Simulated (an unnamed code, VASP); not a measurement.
# Cross-check of GeBrCl (1T-GeClBr monolayer) between VASP and the unnamed code, part 2 of 2

Wanted: the spread between two codes on one cell, functional and k mesh. Of the first pair: The structure shown is the start of the unnamed-code relaxation below; VASP solves that cell, so the two are compared at the walk's first step.

VASP 6.6.1 and the unnamed code.

So far: The structure; the unnamed code: relaxation, PBE with D3(BJ); VASP: single point, PBE with D3(BJ), start cell, pair 1.

**3. VASP: single point, PBE with D3(BJ), start cell, pair 1 (continued)**

Level of this step: PBE with D3(BJ); plane waves and PAW (Br, Ge_d, Cl) (VASP).

Numbers of over 12 decimals in the logs are rounded to 6 here.

OUTCAR, selected parts (step 3):

```text
ion  position               nearest neighbor table
   1  0.667  0.333  0.463-   2 2.36   2 2.36   2 2.36
   2  0.000  0.000  0.504-   3 2.18   3 2.18   3 2.18   1 2.36   1 2.36   1 2.36
   3  0.333  0.667  0.537-   2 2.18   2 2.18   2 2.18

  LATTYP: Found a hexagonal cell.
 ALAT       =     3.1636400000
 C/A-ratio  =    11.5008325852

 Subroutine GETGRP returns: Found  6 space group operations
 (whereof  6 operations were pure point group operations)

The static configuration has the point symmetry C_3v.

 Found     19 irreducible k-points:

   k-points           NKPTS =     19   k-points in BZ     NKDIM =     19   number of bands    NBANDS=     20

   dimension x,y,z NGX =    24 NGY =   24 NGZ =  240
   dimension x,y,z NGXF=    48 NGYF=   48 NGZF=  480

   ENCUT  =  410.0 eV  30.13 Ry    5.49 a.u.   5.22  5.22 60.07*2*pi/ulx,y,z

   NELECT =      28.0000    total number of electrons

 k-points in reciprocal lattice and weights: Automatic mesh
   0.00000000  0.00000000  0.00000000       0.007
   0.08333333 -0.00000000  0.00000000       0.042
   0.16666667 -0.00000000  0.00000000       0.042
   0.25000000  0.00000000  0.00000000       0.042
   0.33333333 -0.00000000  0.00000000       0.042
   0.41666667 -0.00000000  0.00000000       0.042
   0.50000000  0.00000000  0.00000000       0.021
   0.08333333  0.08333333  0.00000000       0.042
   0.16666667  0.08333333  0.00000000       0.083
[...]
0.33333333  0.25000000  0.00000000       0.083
   0.33333333  0.33333333  0.00000000       0.014

 dipolmoment           0.000000      0.000000     -0.014933 electrons x Angstroem

 average (electrostatic) potential at core
       1 -69.3549       2 -81.7539       3-100.1647

 E-fermi :  -0.2200

 k-point     1 :       0.0000    0.0000    0.0000
  band No.  band energies     occupation
    ...
     10      -6.9875      2.00000
     11      -6.9875      2.00000
     12      -4.5129      2.00000
     13      -4.5129      2.00000
     14      -1.5573      2.00000
     15       0.4081      0.00001
     16       1.2751      0.00000
     17       1.5067      0.00000
     18       1.5067      0.00000
     19       1.6013      0.00000
    ...

 k-point     2 :       0.0833   -0.0000    0.0000
  band No.  band energies     occupation
    ...
     10      -7.3336      2.00000
     11      -7.1466      2.00000
     12      -5.2218      2.00000
     13      -4.6096      2.00000
     14      -1.1971      2.00000
     15       0.7706      0.00000
     16       1.1332      0.00000
     17       1.4648      0.00000
     18       1.7474      0.00000
     19       1.9351      0.00000
    ...

 k-point     3 :       0.1667   -0.0000    0.0000
  band No.  band energies     occupation
    ...
     10      -7.5394      2.00000
     11      -7.2237      2.00000
     12      -6.5952      2.00000
     13      -4.8619      2.00000
     14      -1.0942      2.00000
     15       0.6948      0.00000
     16       1.6328      0.00000
     17       1.9773      0.00000
     18       2.3063      0.00000
     19       2.3692      0.00000
    ...

 Edisp (eV)   -0.80980

  Total      22.90170    22.90171    17.01294     0.00000     0.00000     0.00000
  in kB     116.34755   116.34758    86.43084     0.00000     0.00000     0.00000
  external pressure =      106.38 kB  Pullay stress =        0.00 kB

  energy-cutoff  :      410.00
  volume of cell :      315.37
      direct lattice vectors                 reciprocal lattice vectors
     3.163640000  0.000000000  0.000000000     0.316091591  0.182495539  0.000000000
    -1.581820000  2.739793000  0.000000000     0.000000000  0.364991078  0.000000000
     0.000000000  0.000000000 36.384494000     0.000000000  0.000000000  0.027484235

 POSITION                                       TOTAL-FORCE (eV/Angst)
 -----------------------------------------------------------------------------------
      1.58182      0.91326     16.85000        -0.000000     -0.000000     -5.853764
      0.00000      0.00000     18.34445         0.000000      0.000000     -1.165480
      0.00000      1.82653     19.53449         0.000000     -0.000000      7.019244
 -----------------------------------------------------------------------------------
    total drift:                               -0.000000      0.000712      0.000248

  FREE ENERGIE OF THE ION-ELECTRON SYSTEM (eV)
  ---------------------------------------------------
  free  energy   TOTEN  =        -5.1679754345 eV

  energy  without entropy=       -5.1679753278  energy(sigma->0) =       -5.16797538

 vacuum level on the upper side and lower side of the slab         1.775         2.087

 total charge
# of ion       s       p       d       tot
------------------------------------------
    1        1.633   3.326   0.107   5.066
    2        1.467   1.091  10.274  12.832
    3        1.632   3.609   0.000   5.241
--------------------------------------------------
tot          4.732   8.026  10.381  23.139

[... 3 further parts left out ...]
```

**4. Comparison**

Known differences besides the potentials themselves: the unnamed code cuts the interaction across the vacuum, VASP repeats the sheet with a dipole correction (LDIPOL); the cutoff is 420 eV in the unnamed code and 410 eV in VASP. Total energies have different zeros and are not compared.

Forces (eV/Å; atoms numbered as in POSCAR):

```csv
atom,"unnamed code x, y, z","VASP x, y, z"
Br1,"0.000, 0.000, -5.841","0.000, 0.000, -5.854"
Ge2,"0.000, 0.000, -1.145","0.000, 0.000, -1.165"
Cl3,"0.000, 0.000, 6.986","0.000, 0.000, 7.019"
```

The forces differ by 14 meV/Å r.m.s., which is 0.5 % of the r.m.s. force of 3.071 eV/Å (both taken over all components). Where the cell holds vacuum, a pressure given here is an average over it and none of the material.

**5. The unnamed code: relaxation, PBE with D3(BJ)**

This run makes the geometry at which the two programs are then compared.

The structure compared here is the end of the unnamed-code relaxation.

This is the run of step 2 again, met here at its other cell.

**6. VASP: single point, PBE with D3(BJ), relaxed cell, pair 2**

The same cell, functional, mesh and smearing now go to VASP, with its own data sets.

File INCAR:

```
SYSTEM = GeBrCl
PREC = Accurate
ENCUT = 410
EDIFF = 1E-06
NELM = 120
ISMEAR = -1
SIGMA = 0.05
LREAL = .FALSE.
ALGO = Normal
GGA = PE
IVDW = 12
NBANDS = 20
LORBIT = 11
LWAVE = .FALSE.
LCHARG = .FALSE.
ISIF = 2
LDIPOL = .TRUE.
IDIPOL = 3
DIPOL = 0.5 0.5 0.501
LVHAR = .TRUE.
LASPH = .TRUE.
GGA_COMPAT = .FALSE.
EFERMI = MIDGAP
NELMDL = -8
```

File POSCAR:

```
GeBrCl
1.0
    3.9447771765      0.0000000000      0.0000000000
   -1.9723885882      3.4162772471      0.0000000000
    0.0000000000      0.0000000000     36.3844938969
Br Ge Cl
1 1 1
Direct
    0.6666666667      0.3333333333      0.4576758814
    0.0000000000      0.0000000000      0.5033640173
    0.3333333333      0.6666666667      0.5431434070
```

File KPOINTS:

```
Automatic mesh
0
Gamma
12 12 1
0 0 0
```

The projector-augmented-wave data sets are Br, Ge_d and Cl (PBE family, release 64).

The run is started by

```sh
> mpirun -np 1 vasp_std
```

Output:

```text
[... set-up lines as in an earlier step ...]
 entering main loop
       N       E                     dE             d eps       ncg     rms          rms(c)
DAV:   1     0.203823629846E+03    0.20382E+03   -0.99900E+03   912   0.943E+02
DAV:   2     0.250229122332E+02   -0.17880E+03   -0.17381E+03  1080   0.207E+02
DAV:   3    -0.899488798200E+01   -0.34018E+02   -0.33742E+02   980   0.104E+02
DAV:   4    -0.102737579067E+02   -0.12789E+01   -0.12738E+01   936   0.278E+01
[...]
DAV:  21    -0.999831483940E+01   -0.24632E-05   -0.48121E-08   668   0.131E-03    0.367E-04
DAV:  22    -0.999831732254E+01   -0.24831E-05   -0.79806E-08   752   0.123E-03    0.296E-04
DAV:  23    -0.999831802125E+01   -0.69871E-06   -0.10221E-08   592   0.655E-04
   1 F= -.10482941E+02 E0= -.10482941E+02  d E =-.347229E-11
```

From OUTCAR (step 6):

```text
 Edisp (eV)   -0.48462

  Total      -0.08127    -0.08127    -0.07012    -0.00000     0.00000     0.00000
  in kB      -0.26556    -0.26556    -0.22910    -0.00000     0.00000     0.00000
  external pressure =       -0.25 kB  Pullay stress =        0.00 kB

 POSITION                                       TOTAL-FORCE (eV/Angst)
 -----------------------------------------------------------------------------------
      1.97239      1.13876     16.65231        -0.000000      0.000000     -0.004654
      0.00000      0.00000     18.31465        -0.000000     -0.000000      0.001923
     -0.00000      2.27752     19.76200         0.000000     -0.000000      0.002732
 -----------------------------------------------------------------------------------
    total drift:                               -0.000000      0.000000     -0.000670

  FREE ENERGIE OF THE ION-ELECTRON SYSTEM (eV)
  ---------------------------------------------------
  free  energy   TOTEN  =       -10.4829408838 eV

  energy  without entropy=      -10.4829408838  energy(sigma->0) =      -10.48294088

[... 1 part as in an earlier step ...]

[... 2 further parts left out ...]
[key lines of the parts left out:]
E-fermi :  -4.1382
```

**7. Differences**

The two programs side by side:

| quantity | unnamed code | VASP | difference |
| --- | --- | --- | --- |
| gap on the k mesh (eV) | 2.586 | 2.586 | 0.000 |

The largest component of a force difference here is 4 meV/Å. A gap on the mesh is an upper bound, since the band edges may lie between its points. Where the cell holds vacuum, a pressure given here is an average over it and none of the material.

**8. Summary of results**

```yaml
r_m_s_force_difference_single_point_pbe_with_d3_bj_start_cell_pair_1: 0.45 % of the r.m.s. force
difference_in_gap_on_the_k_mesh_single_point_pbe_with_d3_bj_relaxed_cell_pair_2: 4.0e-4 eV
```

**Reading.** The r.m.s. force difference is 0.45 % of the r.m.s. force (single point, PBE with D3(BJ), start cell, pair 1), within the 3 % picked in this series as the mark of a large difference. How closely two codes agree says nothing of how well the functional describes the real material.

[Lines on the potential files, build, host, timing and source positions are cut from VASP's logs without a mark.]

[Logs are printed without paths, hosts, clocks, repeated set-up lines and the standing remarks that a program may print on its own settings, such as how far it seeks lower states.]

[Hosts, paths, dates, database ids (printed as entryN), source tags and the programs' standing remarks are cut or masked in the printed files.]

[VASP runs that did not converge can be left out without a line of their own.]
